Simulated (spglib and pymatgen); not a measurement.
LiMnAsO₄ structure problem

Space group Pnma (No. 62); a = 10.916 Å, b = 6.246 Å, c = 4.999 Å, α = β = γ = 90.00°

```json
[
 {"atom": "Li", "site": "4a", "symmetry": "-1", "x": "0.0000", "y": "0.0000", "z": "0.0000"},
 {"atom": "Mn", "site": "4c", "symmetry": ".m.", "x": "0.2234", "y": "0.7500", "z": "0.4898"},
 {"atom": "As", "site": "4c", "symmetry": ".m.", "x": "0.0909", "y": "0.2500", "z": "0.4290"},
 {"atom": "O", "site": "4c", "symmetry": ".m.", "x": "0.0935", "y": "0.2500", "z": "0.7710"},
 {"atom": "O", "site": "4c", "symmetry": ".m.", "x": "0.4473", "y": "0.2500", "z": "0.2150"},
 {"atom": "O", "site": "8d", "symmetry": "1", "x": "0.1655", "y": "0.0354", "z": "0.2782"}
]
```

Primitive lattice vectors (Å):
```
10.9159   0.0000   0.0000
 0.0000   6.2464   0.0000
 0.0000   0.0000   4.9993
```

Task: Give the reciprocal lattice vectors (with 2π) and the volume of the Brillouin zone.

Result: rows in 1/Å:
```
0.5756  0.0000  0.0000
0.0000  1.0059  0.0000
0.0000  0.0000  1.2568
```

Zone volume 0.7277 Å⁻³.

Task: Reduce the Γ-centred 2×4×5 Monkhorst–Pack mesh by symmetry and time reversal: how many points are left?

Result: 18 of 40.

The structure is the DFT-relaxed one (GGA, GGA+U or r2SCAN) of Materials Project entry mp-20052. (spglib and pymatgen; tolerance 0.01 Å.)
